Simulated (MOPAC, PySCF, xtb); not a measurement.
Isomers of C5H8. Gas-phase values, no solvent. One relaxed conformer stands for each flexible species; it need not be the lowest. Strings in code marks are SMILES.

Quantity: electronic energy of isomers of C5H8 relative to `C=C/C=C/C` (C–C–C–C torsion 180°), in eV. Semi-empirical values (MOPAC) are differences of heats of formation.

Level 1: B3LYP/3-21G // B3LYP-D3(BJ)/def2-TZVP (PySCF)
Level 2: PBE/6-31G* // B3LYP-D3(BJ)/def2-TZVP (PySCF)
Level 3: AM1 // B3LYP-D3(BJ)/def2-TZVP (MOPAC)
Level 4: GFN2-xTB (xtb)

```csv
species,level 1,level 2,level 3,level 4
`C#CC(C)C`,0.64,0.89,0.62,0.320
`CC1=CCC1`,0.59,0.239,0.74,-0.199
`CCC1=CC1` (C–C–C–C torsion 0°),1.81,1.29,1.75,1.02
`CC=C1CC1`,1.03,0.66,0.82,0.155
`C1CC12CC2`,1.59,0.81,1.33,0.018
`C=C1CCC1`,0.47,0.326,0.207,-0.339
`C=C/C=C\C` (C–C–C–C torsion 180°),0.058,0.061,0.053,0.070
`CC1(C)C=C1`,1.90,1.43,1.91,1.05
`CCC1C=C1` (C–C–C–C torsion 147°),1.98,1.52,1.85,1.18
`C[C@@H]1C=CC1`,0.72,0.44,0.88,-0.035
`C[C@]12C[C@H]1C2`,1.74,0.86,2.35,0.46
`C=C1C[C@@H]1C`,1.07,0.73,0.94,0.231
```
